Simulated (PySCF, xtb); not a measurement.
dichlorodifluoromethane (CCl₂F₂), SMILES FC(F)(Cl)Cl.

xtb with GFN2-xTB at its own geometry gives an orbital gap of 6.06 eV and a dipole moment of 0.95 D.

The structure is a stationary point at PBE-D3(BJ)/def2-SVP.

Q: What does ωB97X/def2-TZVP (PySCF) give? (Estimate from the structure and the level; the computed values follow.)

A: gap 13.30 eV (levels -11.93 and 1.37 eV), dipole 0.40 D.
